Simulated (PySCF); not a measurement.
Gas-phase reaction: 3 C2H6 = 2 C3H3 (propargyl) + 6 H2

Method: PySCF energies plus ideal-gas RRHO corrections (1 bar). Table values come from the NASA 1993 polynomials. † marks an energy on the PBE0/def2-TZVP geometry and frequencies; other levels use their own. CCSD(T) freezes the core. 6-31G* has spherical d functions here. Open shells (unrestricted): C3H3 (propargyl) (multiplicity 2); the rest are closed-shell singlets. CCSD(T) isn't extrapolated to the basis-set limit; its ΔH°(298 K) is 1001.2 kJ in def2-SVP and 962.9 kJ in def2-TZVPP. The harmonic model lacks anharmonicity and excited electronic states, which grow with temperature; levels with a mode under 35 cm⁻¹ are left out. Internal rotation in C2H6 is treated as a harmonic vibration of one conformer, which makes the entropy rough. The table's entry may be an old estimate for C3H3 (propargyl) (not checked at source). Warning, large T1 diagnostic: C3H3 (propargyl) (CCSD(T)/def2-TZVPP†). Warning, spin contamination: C3H3 (propargyl) (CCSD(T)/def2-TZVPP†, HF/6-31G*).

log10 K (1 bar standard state):

| T (K) | table | BLYP/def2-TZVP† | CCSD(T)/def2-TZVPP† | HF/6-31G* | PBE/def2-SVP |
|---|---|---|---|---|---|
| 600 | -49.4 | -38.5 | -50.8 | -46.8 | -54.0 |
| 1000 | -15.1 | -8.4 | -15.7 | -13.0 | -17.7 |
| 1600 | 4.4 | 8.7 | 4.1 | 6.2 | 2.9 |
| 1800 | 8.0 | 11.9 | 7.8 | 9.8 | 6.6 |
| 2000 | 10.9 | 14.4 | 10.7 | 12.6 | 9.6 |
Ten kJ in ΔG° is worth 0.87 decades in K at 600 K and 0.26 at 2000 K.
